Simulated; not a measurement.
Gas-phase reaction in SMILES: [CH2]C(F)F -> C[C](F)F
Geometries: B3LYP-D3(BJ)/def2-TZVP minima from the program, one conformer each, not searched for the lowest.

Quantity: isomerisation energy (electronic energy difference), in eV. Cores are frozen in the correlated levels unless marked. Open shells are spin-unrestricted. No spin-orbit coupling. Non-relativistic unless marked X2C. Basis-set limits of correlation are two-point, X^-3; Hartree-Fock from the larger set (for Q and 5 zeta extrapolated as (X+1)exp(-9√X)).

```
level                     program  isomerisation energy (eV)
-----------------  --------------  -------------------------
HF/aug-cc-pVDZ            unnamed                      -0.09
PBE-D4/def2-TZVPD  unnamed + dftd4                      -0.32
```

Predict the CCSD(T)/CBS(cc-pVQZ,cc-pV5Z) result.

-0.20 eV
